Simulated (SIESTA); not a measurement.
Band structure of SnPt (P1, 4 atoms in the cell).

```
CELL_PARAMETERS angstrom
      4.14407     0.00000     0.00000
     -2.07204     3.58887     0.00000
      0.00000     0.00000     5.47558
ATOMIC_POSITIONS crystal
  Sn 0.65688 0.32776 0.74414
  Sn 0.33283 0.67882 0.25132
  Pt 0.99530 0.98717 0.49710
  Pt 0.01498 0.00625 0.00744
```

Level of theory: LDA PW92, numerical atomic orbitals TZP, PseudoDojo LDA standard norm-conserving potentials (rewritten from UPF to PSML) in SIESTA.

Settings: XC.functional = LDA; XC.authors = PW92; potentials = PseudoDojo LDA standard; PAO.BasisSize = TZP; PAO.EnergyShift = 0.005 Ry; MeshCutoff = 400 Ry; kgrid.MonkhorstPack = 5 5 4; OccupationFunction = FD; ElectronicTemperature = 100 meV; MaxSCFIterations = 150; SCF.Mixer.Method = Pulay; SCF.Mixer.Weight = 0.2; SCF.Mixer.History = 6; SCF.DM.Tolerance = 1.0E-04.

The starting cell comes from a database of computed structures (which also holds hypothetical and non-ambient phases and stackings), without a prior relaxation at this level. Its atoms were displaced at random from the sites of space group no. 194. Spin-orbit coupling is off. Spin polarisation is off. Values carry the incompleteness of an atom-centred basis.

Levels in eV from the Fermi level, bands 29 to 34:
```tsv
point	29	30	31	32	33	34
Γ	-1.96	-1.92	1.05	1.65	1.90	3.87
M	-2.14	-1.91	-1.84	-1.68	-1.38	0.76
K	-2.38	-2.01	-1.98	-0.89	0.54	0.72
A	-3.19	-3.18	0.79	0.97	3.92	3.95
L	-2.94	-2.87	-2.64	-2.40	1.56	1.73
H	-3.18	-3.06	-1.55	-1.45	-1.14	-0.95
```

Bands cross the Fermi level along this path, so the cell is metallic at this level.

Higher empty bands are left out: an atom-centred basis made for the valence describes them poorly.
